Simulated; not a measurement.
Unnamed-code run on Ge (R-3m, 2 atoms in the cell): self-consistent single point.

Level of theory: PBE (plane waves, PAW; the unnamed code).

```xyz
2
Lattice="0.0000 2.8431 2.8431 2.8431 0.0000 2.8431 2.8431 2.8431 0.0000" Properties=species:S:1:pos:R:3 pbc="T T T"
Ge     0.0289     0.0289     0.0289
Ge     1.4216     1.4216     1.4216
```

Reference input (self-consistent single point, DFT, PBE, plane waves, default PAW files): basis.ecutwfc = 420 eV; kpoints.mp_grid.grid = 8 8 8; hamiltonian.xc = pbe; hamiltonian.pseudopotentials = {kind: paw} (the program's default PAW files); scf.occupations.method = fermi_dirac; scf.occupations.width = 0.01 eV. This run's input differs from it in these lines:

Input for the unnamed code:
```diff
@@ -10,3 +10,3 @@
 basis:
-  ecutwfc: 420.0 eV
+  ecutwfc: 735.0 eV
 kpoints:
```

Log, with long lists cut:

```
SCF iter   1: F=—  HF=-8589.931379 eV  |F-HF|=—  |Δ(HF+E_count)|=         —  Δρ=1.45e-3  dr2=9.63e-4  ethr=1.77e-3  ⟨swp⟩=6.1  Hψ=5575  notcnv=0
all-band conjugate gradients solve this SCF's bands
preconditioner: auto → none
SCF iter   2: F=—  HF=-8589.931135 eV  |F-HF|=—  |Δ(HF+E_count)|=   2.44e-4  Δρ=7.58e-4  dr2=1.73e-4  ethr=3.44e-6  ⟨swp⟩=2.0  Hψ=2860  notcnv=0
SCF iter   3: F=—  HF=-8589.931150 eV  |F-HF|=—  |Δ(HF+E_count)|=   1.42e-5  Δρ=2.57e-4  dr2=2.36e-5  ethr=6.17e-7  ⟨swp⟩=2.0  Hψ=2338  notcnv=0
SCF iter   4: F=—  HF=-8589.931176 eV  |F-HF|=—  |Δ(HF+E_count)|=   2.68e-5  Δρ=8.26e-5  dr2=2.56e-6  ethr=8.43e-8  ⟨swp⟩=2.0  Hψ=1481  notcnv=0
iter 5 did not close the SCF: its close was put off for the readings that it lacked (scf_convergence_deferred on its scf_iter line)
SCF iter   5: F=-8589.931179 eV  HF=-8589.931179 eV  |F-HF|=1.04e-10  |Δ(HF+E_count)|=   2.45e-6  Δρ=8.82e-6  dr2=2.19e-8  ethr=9.15e-9  ⟨swp⟩=2.0  Hψ=2080  notcnv=0
SCF iter   6: F=-8589.931179 eV  HF=-8589.931179 eV  |F-HF|=3.43e-9  |Δ(HF+E_count)|=   2.16e-8  Δρ=3.18e-6  dr2=2.75e-9  ethr=7.81e-11  ⟨swp⟩=2.1  Hψ=3790  notcnv=0
SCF 1 converged in 6 iterations: F = -8589.931179 eV  dr2 = 2.75e-9
Free energy (F): -8589.931179 eV
Internal energy: -8589.931102 eV  (E = F + TS)
E sigma→0 (E₀):  -8589.931140 eV
Entropy (-TS):   -0.000077 eV (-0.038 meV/atom)
Fermi energy:    8.461448 eV
--- Forces (eV/Å), atoms counted from 1 ---
  atom   1  Ge    -0.33841389    -0.33841389    -0.33841389
  atom   2  Ge     0.33841389     0.33841389     0.33841389
--- Stress (GPa, compression-positive) ---
        2.672499       0.944766       0.944766
        0.944766       2.672499       0.944766
        0.944766       0.944766       2.672499
  P = ⅓ Tr σ = 2.6725 GPa (26.725 kbar)
  The stress holds the Pulay correction. Without it, at fixed plane waves, as pw.x and ABINIT print it: P = 2.6721 GPa
```

The run converged in 6 iterations. Against the reference run the free energy goes down by 1.2 meV/atom, the pressure stays at 2.67 GPa and the largest force stays at 0.586 eV/Å.

The starting cell has typed, rounded lattice constants, without a prior relaxation at this level. Its lattice was rescaled by up to half a per cent. One atom was moved a little off its site on purpose. The unnamed code's pressure includes its estimate of the finite-basis (Pulay) stress.
